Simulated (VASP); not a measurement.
# Vibrations of MnO (Manganosite) at several levels of theory, part 2 of 3

Aim: the vibrations of MnO (Manganosite) at the zone centre, at several levels of theory. The starting structure is a measured crystal structure from the Crystallography Open Database. These runs hold a net moment, 5.0 μB a cell; experiment finds antiferromagnetic order in this phase at low temperature (arxiv:1410.6377), so these aren't the modes of its ground state.

VASP 6.6.1.

Results so far: LDA+U (Mn d 3.9 eV) T1u 288.6 cm⁻¹; LDA+U (Mn d 3.9 eV) at the measured cell T1u 261.0 cm⁻¹.

### Step 4. Modes with PBEsol+U (Mn d 3.9 eV)

Level of this step: PBEsol, DFT+U (Mn d 3.9 eV), spin-polarised from a ferromagnetic start; plane waves and PAW (Mn_pv, O) (VASP).

PBEsol restores the gradient expansion of exchange and is tuned for the cells of solids. The cell comes from a relaxation at this level, not shown (22.13 Å³).

Contents of INCAR:

```
SYSTEM = MnO
PREC = Accurate
ENCUT = 520
EDIFF = 1E-08
NELM = 100
ISMEAR = 0
SIGMA = 0.03
LREAL = .FALSE.
ALGO = Normal
GGA = PS
NBANDS = 19
ISPIN = 2
MAGMOM = 4 0
LDAU = .TRUE.
LDAUTYPE = 2
LDAUL = 2 -1
LDAUU = 3.9 0
LDAUJ = 0 0
LDAUPRINT = 1
LASPH = .TRUE.
LMAXMIX = 4
LORBIT = 11
LWAVE = .FALSE.
LCHARG = .FALSE.
KPAR = 4
IBRION = 6
NFREE = 2
POTIM = 0.015
NSW = 1
ISIF = 2
```

Contents of POSCAR:

```
MnO
1.0
    0.0000000000      2.2283605017      2.2283605017
    2.2283605017      0.0000000000      2.2283605017
    2.2283605017      2.2283605017      0.0000000000
Mn O
1 1
Direct
    0.0000000000      0.0000000000      0.0000000000
    0.5000000000      0.5000000000      0.5000000000
```

Contents of KPOINTS:

```
Automatic mesh
0
Gamma
12 12 12
0 0 0
```

PAW data sets: Mn_pv and O (PBE family, release 64).

Run with:

```
mpirun -np 4 vasp_std
```

What it wrote:

```text
[banner, memory and clock lines left out]
running    4 mpi-ranks, on    1 nodes
[...]
|                                                                             |
|               ----> ADVICE to this user running VASP <----                  |
|                                                                             |
|     You enforced a specific xc type in the INCAR file but a different       |
|     [... a line on the potential file left out ...]
|     I HOPE YOU KNOW WHAT YOU ARE DOING!                                     |
|                                                                             |

 LDA part: xc-table for (Slater+PW92), standard interpolation
 POSCAR, INCAR and KPOINTS ok, starting setup
[...]
entering main loop
       N       E                     dE             d eps       ncg     rms          rms(c)
DAV:   1     0.170493454104E+03    0.17049E+03   -0.10575E+04  5480   0.118E+03
DAV:   2    -0.797458965246E+01   -0.17847E+03   -0.16596E+03  5686   0.334E+02
DAV:   3    -0.165127250058E+02   -0.85381E+01   -0.84690E+01  6064   0.796E+01
DAV:   4    -0.165788015004E+02   -0.66076E-01   -0.66060E-01  6030   0.730E+00
[...]
DAV:  14    -0.162466490690E+02   -0.21011E-05   -0.15765E-06  5779   0.139E-02    0.412E-03
DAV:  15    -0.162466497784E+02   -0.70943E-06   -0.17336E-07  5959   0.386E-03    0.903E-04
DAV:  16    -0.162466497688E+02    0.96579E-08   -0.11090E-08  5368   0.837E-04
   1 F= -.16246650E+02 E0= -.16246647E+02  d E =-.567424E-05  mag=     5.0000
[... from here on, the cycles between the ionic steps are left out ...]
   2 F= -.16246268E+02 E0= -.16246265E+02  d E =-.560957E-05  mag=     5.0000
   3 F= -.16246268E+02 E0= -.16246265E+02  d E =-.560937E-05  mag=     5.0000
   4 F= -.16246261E+02 E0= -.16246259E+02  d E =-.560929E-05  mag=     5.0000
   5 F= -.16246261E+02 E0= -.16246259E+02  d E =-.560831E-05  mag=     5.0000
 Finite differences progress:
  Degree of freedom:   2/  2
  Displacement:        2/  2
  Total:               4/  4
```

Wall time 2.6 min (4 MPI ranks of AMD EPYC 7R43, shared host); peak memory 1.1 GiB; 10 min of CPU time.

OUTCAR, selected parts (step 4):

```text
  Total        0.0083850      0.0011009      0.0011009      0.0000000      0.0000000      0.0000000
  in kB        0.6070510      0.0797053      0.0797053      0.0000000      0.0000000      0.0000000
  external PRESSURE =       0.2554872 kB  Pullay stress =       0.0000000 kB

 POSITION                                       TOTAL-FORCE (eV/Angst)
 -----------------------------------------------------------------------------------
      0.00000      0.00000      0.00000        -0.051869      0.000000      0.000000
      2.21336      2.22836      2.22836         0.051869      0.000000      0.000000
 -----------------------------------------------------------------------------------
    total drift:                                0.000075     -0.000000     -0.000000

  FREE ENERGIE OF THE ION-ELECTRON SYSTEM (eV)
  ---------------------------------------------------
  free  energy   TOTEN  =       -16.2462614058 eV

  energy  without entropy=      -16.2462557975  energy(sigma->0) =      -16.24625860

 magnetization (x)
# of ion       s       p       d       tot
------------------------------------------
    1        0.032   0.027   4.556   4.614
    2        0.023   0.127   0.000   0.150
--------------------------------------------------
tot          0.055   0.154   4.556   4.765

[... 1 part as in an earlier step ...]

[... 2 further parts left out ...]
[key lines of the parts left out:]
E-fermi :   6.7278
```

With PBEsol+U (Mn d 3.9 eV) the mode is T1u 275.2 cm⁻¹, -13.4 cm⁻¹ from LDA+U (Mn d 3.9 eV).

### Step 5. Modes with PBE+U (Mn d 3.9 eV)

PBE, the usual starting point, adds the gradient of the density. The cell comes from a relaxation at this level, not shown (23.04 Å³).

Edit INCAR of step 4 so:

```diff
@@ -9,3 +9,3 @@
 ALGO = Normal
-GGA = PS
+GGA = PE
 NBANDS = 19
```

Contents of POSCAR:

```
MnO
1.0
    0.0000000000      2.2585480291      2.2585480291
    2.2585480291      0.0000000000      2.2585480291
    2.2585480291      2.2585480291      0.0000000000
Mn O
1 1
Direct
    0.0000000000      0.0000000000      0.0000000000
    0.5000000000      0.5000000000      0.5000000000
```

KPOINTS is that of step 4.

Run with:

```
mpirun -np 4 vasp_std
```

What it wrote:

```text
[banner, memory and clock lines left out]
running    4 mpi-ranks, on    1 nodes
[...]
LDA part: xc-table for (Slater+PW92), standard interpolation
 POSCAR, INCAR and KPOINTS ok, starting setup
[...]
entering main loop
       N       E                     dE             d eps       ncg     rms          rms(c)
DAV:   1     0.172096008398E+03    0.17210E+03   -0.10535E+04  5472   0.116E+03
DAV:   2    -0.721697669454E+01   -0.17931E+03   -0.16676E+03  5645   0.333E+02
DAV:   3    -0.159325617589E+02   -0.87156E+01   -0.86393E+01  6003   0.804E+01
DAV:   4    -0.160032776571E+02   -0.70716E-01   -0.70702E-01  6057   0.750E+00
[...]
DAV:  16    -0.154849223454E+02    0.29631E-07   -0.38191E-08  5978   0.169E-03    0.534E-04
DAV:  17    -0.154849223300E+02    0.15433E-07   -0.87970E-09  5181   0.888E-04    0.110E-04
DAV:  18    -0.154849223300E+02    0.40018E-10   -0.39598E-10  2949   0.184E-04
   1 F= -.15484922E+02 E0= -.15484922E+02  d E =-.395121E-06  mag=     5.0000
[... from here on, the cycles between the ionic steps are left out ...]
   2 F= -.15484594E+02 E0= -.15484594E+02  d E =-.387204E-06  mag=     5.0000
   3 F= -.15484594E+02 E0= -.15484594E+02  d E =-.387469E-06  mag=     5.0000
   4 F= -.15484585E+02 E0= -.15484584E+02  d E =-.387371E-06  mag=     5.0000
   5 F= -.15484585E+02 E0= -.15484584E+02  d E =-.387180E-06  mag=     5.0000
 Finite differences progress:
  Degree of freedom:   2/  2
  Displacement:        2/  2
  Total:               4/  4
```

Run time: 3 min. Hardware: 4 MPI ranks; peak memory 1.1 GiB.

OUTCAR, selected parts (step 5):

```text
  Total        0.0071648      0.0006315      0.0006315     -0.0000000      0.0000000      0.0000000
  in kB        0.4981897      0.0439108      0.0439108     -0.0000000      0.0000000      0.0000000
  external PRESSURE =       0.1953371 kB  Pullay stress =       0.0000000 kB

 POSITION                                       TOTAL-FORCE (eV/Angst)
 -----------------------------------------------------------------------------------
      0.00000      0.00000      0.00000        -0.044779      0.000000      0.000000
      2.24355      2.25855      2.25855         0.044779      0.000000      0.000000
 -----------------------------------------------------------------------------------
    total drift:                                0.000305     -0.000001     -0.000001

  FREE ENERGIE OF THE ION-ELECTRON SYSTEM (eV)
  ---------------------------------------------------
  free  energy   TOTEN  =       -15.4845846312 eV

  energy  without entropy=      -15.4845842440  energy(sigma->0) =      -15.48458444

 magnetization (x)
# of ion       s       p       d       tot
------------------------------------------
    1        0.033   0.025   4.571   4.630
    2        0.022   0.122   0.000   0.144
--------------------------------------------------
tot          0.055   0.147   4.571   4.773

[... 1 part as in an earlier step ...]

[... 2 further parts left out ...]
[key lines of the parts left out:]
E-fermi :   6.2921
```

With PBE+U (Mn d 3.9 eV) the mode is T1u 255.7 cm⁻¹, -32.9 cm⁻¹ from LDA+U (Mn d 3.9 eV).

### Step 6. Modes with PBEsol + D3(BJ)+U (Mn d 3.9 eV)

D3 with Becke-Johnson damping keeps a finite attraction at short range. The cell comes from a relaxation at this level, not shown (22.09 Å³).

Edit INCAR of step 5 so:

```diff
@@ -9,3 +9,4 @@
 ALGO = Normal
-GGA = PE
+GGA = PS
+IVDW = 12
 NBANDS = 19
```

Contents of POSCAR:

```
MnO
1.0
    0.0000000000      2.2269465600      2.2269465600
    2.2269465600      0.0000000000      2.2269465600
    2.2269465600      2.2269465600      0.0000000000
Mn O
1 1
Direct
    0.0000000000      0.0000000000      0.0000000000
    0.5000000000      0.5000000000      0.5000000000
```

KPOINTS is that of step 5.

Run with:

```
mpirun -np 4 vasp_std
```

What it wrote:

```text
[banner, memory and clock lines left out]
running    4 mpi-ranks, on    1 nodes
[...]
[... a notice as in an earlier step ...]

 LDA part: xc-table for (Slater+PW92), standard interpolation
 POSCAR, INCAR and KPOINTS ok, starting setup
[...]
entering main loop
       N       E                     dE             d eps       ncg     rms          rms(c)
DAV:   1     0.168636108990E+03    0.16864E+03   -0.10588E+04  5504   0.119E+03
DAV:   2    -0.832266746208E+01   -0.17696E+03   -0.16451E+03  5643   0.333E+02
DAV:   3    -0.165141330989E+02   -0.81915E+01   -0.80990E+01  6032   0.784E+01
DAV:   4    -0.165777007823E+02   -0.63568E-01   -0.63550E-01  6036   0.711E+00
[...]
DAV:  14    -0.162465635520E+02   -0.21307E-05   -0.15880E-06  5806   0.139E-02    0.415E-03
DAV:  15    -0.162465642934E+02   -0.74142E-06   -0.17860E-07  5986   0.394E-03    0.899E-04
DAV:  16    -0.162465642837E+02    0.97289E-08   -0.11043E-08  5341   0.832E-04
   1 F= -.16785762E+02 E0= -.16785760E+02  d E =-.488884E-05  mag=     5.0000
[... from here on, the cycles between the ionic steps are left out ...]
   2 F= -.16785387E+02 E0= -.16785385E+02  d E =-.482964E-05  mag=     5.0000
   3 F= -.16785387E+02 E0= -.16785385E+02  d E =-.482946E-05  mag=     5.0000
   4 F= -.16785382E+02 E0= -.16785379E+02  d E =-.482939E-05  mag=     5.0000
   5 F= -.16785382E+02 E0= -.16785379E+02  d E =-.482852E-05  mag=     5.0000
 Finite differences progress:
  Degree of freedom:   2/  2
  Displacement:        2/  2
  Total:               4/  4
```

Run time: 2.5 min. Hardware: 4 MPI ranks; peak memory 1.1 GiB.

OUTCAR, selected parts (step 6):

```text
 Edisp (eV)   -0.53921

 Edisp (eV)   -0.53921

  Total      -0.00610    -0.01276    -0.01276    -0.00000     0.00000     0.00000
  in kB      -0.44277    -0.92560    -0.92560    -0.00000     0.00000     0.00000
  external pressure =       -0.76 kB  Pullay stress =        0.00 kB

 POSITION                                       TOTAL-FORCE (eV/Angst)
 -----------------------------------------------------------------------------------
      0.00000      0.00000      0.00000        -0.050822      0.000000      0.000000
      2.21195      2.22695      2.22695         0.050822      0.000000      0.000000
 -----------------------------------------------------------------------------------
    total drift:                                0.000061     -0.000000     -0.000000

  FREE ENERGIE OF THE ION-ELECTRON SYSTEM (eV)
  ---------------------------------------------------
  free  energy   TOTEN  =       -16.7853818140 eV

  energy  without entropy=      -16.7853769855  energy(sigma->0) =      -16.78537940

 magnetization (x)
# of ion       s       p       d       tot
------------------------------------------
    1        0.032   0.027   4.555   4.614
    2        0.023   0.128   0.000   0.151
--------------------------------------------------
tot          0.055   0.155   4.555   4.765

[... 1 part as in an earlier step ...]

[... 2 further parts left out ...]
[key lines of the parts left out:]
E-fermi :   6.7569
```

With PBEsol + D3(BJ)+U (Mn d 3.9 eV) the mode is T1u 272.4 cm⁻¹, -16.2 cm⁻¹ from LDA+U (Mn d 3.9 eV).

### Step 7. Modes with r2SCAN+U (Mn d 3.9 eV)

r2SCAN adds the kinetic-energy density, costs more than a GGA and is run with LASPH. The cell comes from a relaxation at this level, not shown (22.42 Å³).

Edit INCAR of step 6 so:

```diff
@@ -9,4 +9,4 @@
 ALGO = Normal
-GGA = PS
-IVDW = 12
+METAGGA = R2SCAN
+LASPH = .TRUE.
 NBANDS = 19
@@ -20,3 +20,2 @@
 LDAUPRINT = 1
-LASPH = .TRUE.
 LMAXMIX = 4
```

Contents of POSCAR:

```
MnO
1.0
    0.0000000000      2.2381439467      2.2381439467
    2.2381439467      0.0000000000      2.2381439467
    2.2381439467      2.2381439467      0.0000000000
Mn O
1 1
Direct
    0.0000000000      0.0000000000      0.0000000000
    0.5000000000      0.5000000000      0.5000000000
```

KPOINTS is that of step 6.

Run with:

```
mpirun -np 4 vasp_std
```

What it wrote:

```text
[banner, memory and clock lines left out]
running    4 mpi-ranks, on    1 nodes
[...]
[... a notice as in an earlier step ...]

 LDA part: xc-table for (None), standard interpolation
 POSCAR, INCAR and KPOINTS ok, starting setup
[...]
entering main loop
       N       E                     dE             d eps       ncg     rms          rms(c)
DAV:   1     0.168548774375E+03    0.16855E+03   -0.10659E+04  5480   0.120E+03
DAV:   2    -0.191706130387E+02   -0.18772E+03   -0.17496E+03  5678   0.348E+02
DAV:   3    -0.280180069785E+02   -0.88474E+01   -0.87726E+01  6081   0.832E+01
DAV:   4    -0.280896498479E+02   -0.71643E-01   -0.71625E-01  6099   0.771E+00
[...]
DAV:  18    -0.236837723150E+02    0.79632E-06   -0.39150E-09  4713   0.532E-04    0.240E-04
DAV:  19    -0.236837722500E+02    0.64992E-07   -0.18308E-09  3213   0.440E-04    0.440E-05
DAV:  20    -0.236837722413E+02    0.86611E-08   -0.18718E-10  3165   0.121E-04
   1 F= -.23683772E+02 E0= -.23683772E+02  d E =-.247144E-17  mag=     5.0000
[... from here on, the cycles between the ionic steps are left out ...]
   2 F= -.23683378E+02 E0= -.23683378E+02  d E =-.197161E-17  mag=     5.0000
   3 F= -.23683378E+02 E0= -.23683378E+02  d E =-.197250E-17  mag=     5.0000
   4 F= -.23683348E+02 E0= -.23683348E+02  d E =-.197010E-17  mag=     5.0000
   5 F= -.23683348E+02 E0= -.23683348E+02  d E =-.197102E-17  mag=     5.0000
 Finite differences progress:
  Degree of freedom:   2/  2
  Displacement:        2/  2
  Total:               4/  4
```

Elapsed: 12 min, on 4 MPI ranks; peak memory 1.1 GiB; 48 min of CPU time.

Parts of OUTCAR (step 7):

```text
  Total        0.0088416      0.0011836      0.0011836      0.0000000     -0.0000000      0.0000000
  in kB        0.6317516      0.0845683      0.0845683      0.0000000     -0.0000000      0.0000000
  external PRESSURE =       0.2669628 kB  Pullay stress =       0.0000000 kB

 POSITION                                       TOTAL-FORCE (eV/Angst)
 -----------------------------------------------------------------------------------
      0.00000      0.00000      0.00000        -0.059559      0.000000      0.000000
      2.22314      2.23814      2.23814         0.059559      0.000000      0.000000
 -----------------------------------------------------------------------------------
    total drift:                               -0.002927      0.000005      0.000005

  FREE ENERGIE OF THE ION-ELECTRON SYSTEM (eV)
  ---------------------------------------------------
  free  energy   TOTEN  =       -23.6833483370 eV

  energy  without entropy=      -23.6833483370  energy(sigma->0) =      -23.68334834

 magnetization (x)
# of ion       s       p       d       tot
------------------------------------------
    1        0.029   0.023   4.611   4.664
    2        0.024   0.122   0.000   0.146
--------------------------------------------------
tot          0.053   0.145   4.611   4.809

[... 1 part as in an earlier step ...]

[... 2 further parts left out ...]
[key lines of the parts left out:]
E-fermi :   6.3408
```

With r2SCAN+U (Mn d 3.9 eV) the mode is T1u 296.6 cm⁻¹, +8.0 cm⁻¹ from LDA+U (Mn d 3.9 eV).

(Part 2 of 3 ends here.)

[Lines on the potential files, build, host, timing and source positions are cut from VASP's logs without a mark.]

[Logs are printed without paths, hosts, clocks, repeated set-up lines and the standing remarks that a program may print on its own settings, such as how far it seeks lower states.]

[Hosts, paths, dates, database ids (printed as entryN), source tags and the programs' standing remarks are cut or masked in the printed files.]
